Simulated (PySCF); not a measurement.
PySCF input file for B(H)(NCO)(OH) (CH2BNO2), SMILES O=C=NBO, IEF-PCM-PBE0/def2-SVP. Geometry optimised at B3LYP-D3(BJ)/def2-SVP. One conformer was computed; it need not be the lowest.

```python
import numpy as np
from pyscf import gto, scf, dft
from pyscf.solvent import pcm

mol = gto.M(
    atom='''
    B    -0.52732848    1.22187290    0.00000000
    H    -1.71996682    1.38140164    0.00000000
    N     0.04817401   -0.09293392   -0.00000000
    C     0.02468794   -1.29647043   -0.00000000
    O     0.07585119   -2.46451935    0.00000000
    O     0.25770712    2.31816401   -0.00000000
    H     1.20279702    2.10943651    0.00000001
    ''',
    basis='def2-SVP',
    charge=0,
    spin=0,
    max_memory=1600,
    verbose=3,
)
mf = dft.RKS(mol, xc='pbe0').density_fit(auxbasis='def2-universal-jkfit')
mf.grids.level = 3
mf.conv_tol = 1e-9
mf.max_cycle = 100
mf.kernel()
res = {}
for name, eps in {'water': 78.355, 'methanol': 32.613, 'diethylether': 4.24}.items():
    s = mf.PCM()
    s.with_solvent.method, s.with_solvent.eps, s.with_solvent.lebedev_order = 'IEF-PCM', eps, 29
    s.kernel(mf.make_rdm1())
    res[name] = (s.e_tot, eps, s.dip_moment(), s.mo_energy, s.converged)
    print(f'{name}: electrostatic solvation free energy {(s.e_tot - mf.e_tot) * 627.509474:.3f} kcal/mol')
```

Log of the run:

```
converged SCF energy = -268.952708251283

WARN: PCM is an experimental feature. It is still in testing.
Features and APIs may be changed in the future.

converged SCF energy = -268.960050159064
Dipole moment(X, Y, Z, Debye):  1.37991,  1.04212,  0.00000
water: electrostatic solvation free energy -4.607 kcal/mol

WARN: PCM is an experimental feature. It is still in testing.
Features and APIs may be changed in the future.

converged SCF energy = -268.959835442996
Dipole moment(X, Y, Z, Debye):  1.37220,  1.03604,  0.00000
methanol: electrostatic solvation free energy -4.472 kcal/mol

WARN: PCM is an experimental feature. It is still in testing.
Features and APIs may be changed in the future.

converged SCF energy = -268.957684454918
Dipole moment(X, Y, Z, Debye):  1.29753,  0.97166,  0.00000
diethylether: electrostatic solvation free energy -3.123 kcal/mol
```

The run converged.
